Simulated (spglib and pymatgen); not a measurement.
**AlWO4 structure problem**

This cell was written in a non-standard basis with a shifted origin.

```yaml
crystal:
  lattice:
    - [3.17174, -3.32172, -2.82216]
    - [-3.17174, -3.32172, 0.00000]
    - [3.17174, 3.32172, -2.82216]
  atoms:
    - { symbol: Al, position: [0.29927, 0.55688, 0.93913] }
    - { symbol: O, position: [0.58398, 0.55688, 0.65442] }
    - { symbol: O, position: [0.01456, 0.55688, 0.22384] }
    - { symbol: O, position: [0.49757, 0.66028, 0.24083] }
    - { symbol: O, position: [0.10097, 0.45348, 0.63743] }
    - { symbol: W, position: [0.79927, 0.05688, 0.93913] }
```

Question: Determine the space group and list the independent atoms.

Answer: Orthorhombic, point group mmm, Pearson symbol oS12; the primitive cell holds 6 atoms. Sites, in one of the equivalent choices of origin:

Space group Cmmm (No. 65); a = 6.3435 Å, b = 6.6434 Å, c = 2.8222 Å, α = β = γ = 90.00°

```json
[
 {"atom": "Al", "site": "2b", "symmetry": "mmm", "x": "0.0000", "y": "0.5000", "z": "0.0000"},
 {"atom": "W", "site": "2d", "symmetry": "mmm", "x": "0.5000", "y": "0.5000", "z": "0.5000"},
 {"atom": "O", "site": "4h", "symmetry": "2mm", "x": "0.1983", "y": "0.5000", "z": "0.5000"},
 {"atom": "O", "site": "4i", "symmetry": "m2m", "x": "0.0000", "y": "0.2153", "z": "0.0000"}
]
```

Structure: Materials Project mp-1182867, relaxed with DFT. (spglib and pymatgen; tolerance 0.01 Å.)
